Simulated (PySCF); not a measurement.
Gas-phase reaction: 3 Al(CH3)F2 + 2 C3H6 (propylene) → 3 Al(CH3)2F + 3 CHF

Method: PySCF energies plus ideal-gas RRHO corrections (1 bar). † marks an energy on the PBE0/def2-TZVP geometry and frequencies; other levels use their own. 6-31G* has spherical d functions here. All species are closed-shell singlets. Al(CH3)F2, Al(CH3)2F, CHF: computed as isolated molecules; such fragments, hydroxides, amides, oligomers or adducts are transient or little studied in the gas.

M06-2X/def2-TZVP† gives ΔH°(298 K) = 1537 kJ.

Problem. What do HF/6-31G*, ωB97X-V/def2-TZVP†, HF/def2-TZVP† give?

Solution. HF/6-31G*: 1463 kJ; ωB97X-V/def2-TZVP†: 1513 kJ; HF/def2-TZVP†: 1462 kJ. For scale, ΔH°(298 K) is 1537 kJ at this level, 1508 kJ at ωB97M-V/def2-TZVP†, and runs from 1462 to 1627 kJ over the 19 levels computed.
